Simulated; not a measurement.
**Refining one setting for BP (Pm-3m, 2 atoms in the cell)**

```xyz
2
Lattice="2.5582 0.0000 0.0000 0.0000 2.5582 0.0000 0.0000 0.0000 2.5582" Properties=species:S:1:pos:R:3 pbc="T T T"
B      0.0000     0.0000     0.0000
P      1.2791     1.2791     1.2791
```

Method: PBE (plane waves, PAW).

The starting cell was generated: these elements placed on a structure prototype, without a prior relaxation; it need not be a known phase or ordering of this composition. In the base run, with a pressure of about 33 GPa the cell is away from its equilibrium volume at this level. The program's pressure includes its estimate of the finite-basis (Pulay) stress. The run gives no clean gap (levels at the Fermi energy touch, overlap or are partly filled at this smearing), which alone does not show that the compound is a metal.

Held fixed: basis.ecutwfc = 30.9 Ry; kpoints.mp_grid.grid = 10 10 10; hamiltonian.xc = pbe; hamiltonian.pseudopotentials = {kind: paw} (the program's default PAW files); scf.occupations.method = cold; scf.occupations.width = 0.0037 Ry.

ΔF is the free energy per atom less that of the last row (4).

| basis.xc_grid | ΔF (meV/atom) | pressure (GPa) |
|---|---|---|
| 1 | 0.00 | 33.33 |
| 2 | 0.00 | 33.33 |
| 3 | 0.00 | 33.33 |
| 4 | 0.00 | 33.33 |

Energy within 1 meV/atom of the last row: from basis.xc_grid = 1 on, the coarsest one.

Pressure within 1 GPa of the last row: from basis.xc_grid = 1 on, the coarsest one. The value it settles on is 33.3 GPa at this level of theory and with the other settings as held.

Keys are those of the program.
